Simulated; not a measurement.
Output of an unnamed-code run (abridged):

```
WARN dft: RAYON_NUM_THREADS=1 ignored (pool sized by the plan → 1); use --threads N
basis.fft_grid_basis auto: the FFT boxes are laid along the combinations [[1, -1, 0], [0, 1, 0], [0, 0, 1]] of the cell's own vectors, 3.043, 6.316 and 5.808 Å …
Pseudopotentials: kind: paw
Pseudopotential: Ga, paw, valence charge 13
Pseudopotential: O, paw, valence charge 6
Crystal: 10 atoms, lattice volume = 105.227 Å³
Basis set: ecut = 420.4159175005146 eV, 2045 PW (Γ), FFT grids on a1−a2, a2, a3, exchange–correlation on 48×90×80 points (8 copies of the dense FFT grid, shifted against one another)
Bands: 54, of which v1, the nominal top of the filled ones, is band 44 counted from 1 (43 counted from 0)
Symmetry: 4 space group operations
Space group: C2/m (ITA 12), of the structure as read, at distance tolerance 4.7e-5 Å
k-points: 60 of 196
Initial density: superposition of atomic densities (chi_scale 0.1, normalization cell, long waves kept (reshape's long-wave potential 0.03 eV rms))
Initial wavefunctions: pseudopotential atomic-orbital guess
Eigensolver: davidson
Functional: x = pbe(κ = 0.804, μ = 0.2195149727645171), c = pbe(β = 0.06672455060314922)
SCF iter   1: F=—  HF=-18542.569360 eV  |F-HF|=—  |Δ(HF+E_count)|=         —  Δρ=1.22e-1  dr2=7.68e0  ethr=3.10e-3  ⟨swp⟩=5.2  Hψ=10732  notcnv=0  defer=1
all-band conjugate gradients solve this SCF's bands
preconditioner: auto → Resta (q_TF=auto, 2.648 Å⁻¹)
SCF iter   2: F=—  HF=-18540.616049 eV  |F-HF|=—  |Δ(HF+E_count)|=    1.95e0  Δρ=5.42e-2  dr2=1.46e0  ethr=3.10e-3  ⟨swp⟩=2.1  Hψ=6503  notcnv=0  defer=228
SCF iter   3: F=—  HF=-18540.102058 eV  |F-HF|=—  |Δ(HF+E_count)|=   5.14e-1  Δρ=1.62e-2  dr2=2.07e-1  ethr=1.65e-3  ⟨swp⟩=3.0  Hψ=4816  notcnv=0  defer=228
SCF iter   4: F=—  HF=-18540.051415 eV  |F-HF|=—  |Δ(HF+E_count)|=   5.06e-2  Δρ=4.86e-3  dr2=1.91e-2  ethr=2.36e-4  ⟨swp⟩=2.0  Hψ=5665  notcnv=0  defer=228
SCF iter   5: F=—  HF=-18540.064813 eV  |F-HF|=—  |Δ(HF+E_count)|=   1.34e-2  Δρ=2.58e-3  dr2=4.95e-3  ethr=2.18e-5  ⟨swp⟩=2.0  Hψ=5916  notcnv=0  defer=228
SCF iter   6: F=—  HF=-18540.067526 eV  |F-HF|=—  |Δ(HF+E_count)|=   2.71e-3  Δρ=3.73e-4  dr2=1.24e-4  ethr=5.63e-6  ⟨swp⟩=2.1  Hψ=5673  notcnv=0  defer=228
SCF iter   7: F=—  HF=-18540.067753 eV  |F-HF|=—  |Δ(HF+E_count)|=   2.27e-4  Δρ=2.95e-4  dr2=7.05e-5  ethr=1.40e-7  ⟨swp⟩=2.0  Hψ=6024  notcnv=0  defer=228
SCF iter   8: F=—  HF=-18540.067845 eV  |F-HF|=—  |Δ(HF+E_count)|=   9.21e-5  Δρ=8.67e-5  dr2=5.25e-6  ethr=8.01e-8  ⟨swp⟩=2.2  Hψ=5755  notcnv=0  defer=228
SCF iter   9: F=—  HF=-18540.067847 eV  |F-HF|=—  |Δ(HF+E_count)|=   2.29e-6  Δρ=1.68e-5  dr2=2.60e-7  ethr=5.97e-9  ⟨swp⟩=2.0  Hψ=5356  notcnv=0  defer=228
SCF iter  10: F=-18540.067847 eV  HF=-18540.067847 eV  |F-HF|=1.97e-8  |Δ(HF+E_count)|=   3.26e-7  Δρ=6.96e-6  dr2=3.91e-8  ethr=1.14e-10  ⟨swp⟩=10.5  Hψ=14950  notcnv=0
SCF 1 converged in 10 iterations: F = -18540.067847 eV  dr2 = 3.91e-8
SCF converged after 10 iterations
Free energy (F): -18540.067847 eV
Harris-Foulkes:  -18540.067847 eV  (|F-HF|=1.97e-8)
Internal energy: -18540.067847 eV  (E = F + TS)
E sigma→0 (E₀):  -18540.067847 eV
Fermi energy:    9.267612 eV
--- Per-component energies (eV) ---
  E_band       = -101.272860
  E_kinetic    = 1464.971595
  E_local      = -7003.868500  (includes V_loc(G=0)·N_el)
  E_nonlocal   = -31.643496
  E_hartree    = 4096.668878
  E_xc         = -677.599143
  E_vxc        = -766.857258  (∫ρ·V_xc dr)
  E_paw        = -8982.863099  (= ΣΔE_a)
  E_vpaw       = -1957.215906  (= ΣTr[D̂ρ^β])
  E_aug_tail   = 0.003711  (compensation charges beyond the density's cutoff)
  E_ewald      = -7405.737793
  E_smearing   = -0.000000  (= −TS)
  E_closure    = -0.000000  (closes the sum)
  Σ components = -18540.067847   (vs F -18540.067847, Δ=0.00e0)
--- Forces (eV/Å), atoms counted from 1 ---
  atom   1  Ga     0.02964970     0.00000000     0.03986049
  atom   2  Ga    -0.02964970    -0.00000000    -0.03986049
  atom   3  Ga     0.01003412    -0.00000000    -0.01907183
  atom   4  Ga    -0.01003412     0.00000000     0.01907183
  atom   5  O     -0.01754625    -0.00000000    -0.02954448
  atom   6  O      0.01754625     0.00000000     0.02954448
  atom   7  O      0.01860331    -0.00000000     0.02074055
  atom   8  O     -0.01860331     0.00000000    -0.02074055
  atom   9  O      0.17752643    -0.00000000     0.00842033
  atom  10  O     -0.17752643     0.00000000    -0.00842033
  max |Σ_I F_I| component: 1.73e-18 eV/Å
--- Stress (GPa, compression-positive) ---
        7.611713       0.000000       0.143445
        0.000000       8.064888      -0.000000
        0.143445      -0.000000       7.580503
  P = ⅓ Tr σ = 7.7524 GPa (77.524 kbar)
  The stress holds the Pulay correction. Without it, at fixed plane waves, as pw.x and ABINIT print it: P = 7.3024 GPa
--- Band table (eV; the first three rows and the last of 60) ---
  k-point 0: bands = ["-10.8085", "-9.6360", "-9.6214", "-9.5240", "-9.0454", "-9.0304", "-4.8606", "-4.8225", "-4.8173", "-4.7691", "-4.6494", "-4.6431", "-4.6323", "-4.6257", "-4.5716", "-4.4425", "-4.4396", "-4.4326", "-4.4004", "-4.3915", [...]
  k-point 1: bands = ["-10.7026", "-9.8353", "-9.6277", "-9.4400", "-9.1093", "-8.9878", "-4.8438", "-4.8245", "-4.8189", "-4.7657", "-4.7355", "-4.6667", "-4.6262", "-4.6029", "-4.5630", "-4.4611", "-4.4539", "-4.4386", "-4.4376", "-4.3822", [...]
  k-point 2: bands = ["-10.5393", "-10.0591", "-9.6344", "-9.3799", "-9.1344", "-8.9925", "-4.8257", "-4.8210", "-4.8129", "-4.8001", "-4.7429", "-4.7328", "-4.6046", "-4.5703", "-4.5673", "-4.4867", "-4.4850", "-4.4509", "-4.4143", "-4.4089", [...]
  k-point 59: bands = ["-10.2804", "-9.8925", "-9.7330", "-9.3993", "-9.2148", "-8.9420", "-4.8350", "-4.8105", "-4.7812", "-4.7617", "-4.7194", "-4.7079", "-4.6231", "-4.5930", "-4.5544", "-4.5373", "-4.5209", "-4.5118", "-4.4198", "-4.4067", [...]
```

The structure:

```xyz
10
Lattice="6.1304 -1.5213 0.0000 6.1304 1.5213 0.0000 -1.3819 0.0000 5.6413" Properties=species:S:1:pos:R:3 pbc="T T T"
Ga     3.2359     0.0000     3.8658
Ga     7.6430     0.0000     1.7755
Ga    10.8680     0.0000     1.1577
Ga     0.0109     0.0000     4.4837
O      5.1465     0.0000     4.1934
O      5.7324     0.0000     1.4479
O      9.5316     0.0000     2.4640
O      1.3473     0.0000     3.1774
O      1.8661     0.0000     0.6157
O      9.0128     0.0000     5.0256
```

Q: Reconstruct the input of this run.

A: Other spellings and defaults could give the same log, and not every line can be read from it. The input that was run (DFT, PBE, plane waves, PAW files):

Input for the unnamed code:
```yaml
# Ga2O3
crystal:
  lattice:
    - [6.130411, -1.521347, 0.000000]
    - [6.130411, 1.521347, 0.000000]
    - [-1.381912, 0.000000, 5.641309]
  atoms:
    - { symbol: Ga, position: [0.341160, 0.341160, 0.685270] }
    - { symbol: Ga, position: [0.658840, 0.658840, 0.314730] }
    - { symbol: Ga, position: [0.909530, 0.909530, 0.205210] }
    - { symbol: Ga, position: [0.090470, 0.090470, 0.794790] }
    - { symbol: O, position: [0.503530, 0.503530, 0.743340] }
    - { symbol: O, position: [0.496470, 0.496470, 0.256660] }
    - { symbol: O, position: [0.826630, 0.826630, 0.436770] }
    - { symbol: O, position: [0.173370, 0.173370, 0.563230] }
    - { symbol: O, position: [0.164500, 0.164500, 0.109150] }
    - { symbol: O, position: [0.835500, 0.835500, 0.890850] }
basis:
  ecutwfc: 30.9 Ry
kpoints:
  mp_grid: { grid: [7, 7, 4] }
hamiltonian:
  xc: pbe
  pseudopotentials: { paw: { folder: ./paw }, kind: paw }
scf:
  occupations: { method: gaussian, width: 0.0007 Ry }
output:
  forces: true
  eigenvalues: true
  stress: true
```

The starting cell comes from a database of computed structures (which also holds hypothetical and non-ambient phases and stackings), without a prior relaxation at this level. Its lattice was rescaled by a random factor within 2.5 % of one. With a pressure of about 8 GPa the cell is away from its equilibrium volume at this level. The unnamed code's pressure includes its estimate of the finite-basis (Pulay) stress.

The unnamed code is a quantum-chemistry and plane-wave program.
